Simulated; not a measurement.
Worked example: self-consistent single point of TiO2 (Cmm2, 6 atoms in the cell) in the unnamed code.

Method of the run: PBE, PAW files (plane waves; the unnamed code).

```yaml
crystal:
  lattice:
    - [4.57623, 0.00000, 0.00000]
    - [0.00000, 4.57623, 0.00000]
    - [0.00000, 0.00000, 2.95112]
  atoms:
    - { symbol: Ti, position: [0.00000, 0.00000, 0.01694] }
    - { symbol: Ti, position: [0.50000, 0.50000, 0.50000] }
    - { symbol: O, position: [0.30500, 0.30500, 0.00000] }
    - { symbol: O, position: [0.80500, 0.19500, 0.50000] }
    - { symbol: O, position: [0.19500, 0.80500, 0.50000] }
    - { symbol: O, position: [0.69500, 0.69500, 0.00000] }
```

Reference input (self-consistent single point, DFT, PBE, plane waves, PAW files): basis.ecutwfc = 420 eV; kpoints.mp_grid.grid = 6 6 8; hamiltonian.xc = pbe; hamiltonian.pseudopotentials = {kind: paw} (the program's default PAW files); scf.occupations.method = fermi_dirac; scf.occupations.width = 0.05 eV. This run's input differs from it in these lines:

Input for the unnamed code:
```diff
@@ -17,3 +17,4 @@
   mp_grid:
-    grid: [6, 6, 8]
+    grid: [8, 8, 12]
+    shift: [0.5, 0.5, 0.5]
 hamiltonian:
```

The program printed (abridged):

```
SCF iter   1: F=—  HF=-7277.529392 eV  |F-HF|=—  |Δ(HF+E_count)|=         —  Δρ=6.71e-2  dr2=2.69e0  ethr=3.10e-3  ⟨swp⟩=5.2  Hψ=12189  notcnv=0
all-band conjugate gradients solve this SCF's bands
preconditioner: auto → Resta (q_TF=auto, 2.616 Å⁻¹)
SCF iter   2: F=—  HF=-7277.284023 eV  |F-HF|=—  |Δ(HF+E_count)|=   2.45e-1  Δρ=3.48e-2  dr2=7.05e-1  ethr=3.10e-3  ⟨swp⟩=2.9  Hψ=6906  notcnv=0  defer=149
   [... lines left out ...]
SCF iter   5: F=—  HF=-7277.268567 eV  |F-HF|=—  |Δ(HF+E_count)|=   2.01e-3  Δρ=3.58e-4  dr2=8.45e-5  ethr=6.04e-6  ⟨swp⟩=2.0  Hψ=4899  notcnv=0  defer=147
SCF iter   6: F=—  HF=-7277.268592 eV  |F-HF|=—  |Δ(HF+E_count)|=   2.57e-5  Δρ=9.81e-5  dr2=6.04e-6  ethr=1.76e-7  ⟨swp⟩=2.0  Hψ=5400  notcnv=0  defer=147
SCF iter   7: F=—  HF=-7277.268599 eV  |F-HF|=—  |Δ(HF+E_count)|=   6.42e-6  Δρ=2.78e-5  dr2=4.69e-7  ethr=1.26e-8  ⟨swp⟩=2.0  Hψ=4996  notcnv=0  defer=147
SCF iter   8: F=-7277.268599 eV  HF=-7277.268599 eV  |F-HF|=8.63e-9  |Δ(HF+E_count)|=   4.46e-7  Δρ=6.21e-6  dr2=1.57e-8  ethr=2.08e-10  ⟨swp⟩=8.3  Hψ=15017  notcnv=0
SCF 1 converged in 8 iterations: F = -7277.268599 eV  dr2 = 1.57e-8
Free energy (F): -7277.268599 eV
Internal energy: -7277.268599 eV  (E = F + TS)
E sigma→0 (E₀):  -7277.268599 eV
Fermi energy:    10.146989 eV
--- Forces (eV/Å), atoms counted from 1 ---
  atom   1  Ti    -0.00000000     0.00000000    -0.07475596
  atom   2  Ti    -0.00000000     0.00000000     0.01624407
  atom   3  O     -0.10390378    -0.10390378    -0.00928633
  atom   4  O     -0.12927414     0.12927414     0.03854733
  atom   5  O      0.12927414    -0.12927414     0.03854733
  atom   6  O      0.10390378     0.10390378    -0.00928633
--- Stress (GPa, compression-positive) ---
        8.034898      -0.182074      -0.000000
       -0.182074       8.034898       0.000000
       -0.000000      -0.000000       7.530394
  P = ⅓ Tr σ = 7.8667 GPa (78.667 kbar)
  The stress holds the Pulay correction. Without it, at fixed plane waves, as pw.x and ABINIT print it: P = 7.4266 GPa
```

The run converged in 8 iterations. Against the reference run the free energy is nearly the same (within 1 meV/atom), the pressure stays at 7.87 GPa, the largest force stays at 0.187 eV/Å and the gap on the mesh goes from 1.956 to 2.032 eV.

The starting cell has typed, rounded lattice constants, without a prior relaxation at this level. Its lattice was rescaled by up to half a per cent. One atom was moved a little off its site on purpose. The unnamed code's pressure includes its estimate of the finite-basis (Pulay) stress. Another mesh or the band path of this cell gives a smaller gap, so this value is not converged in the mesh.
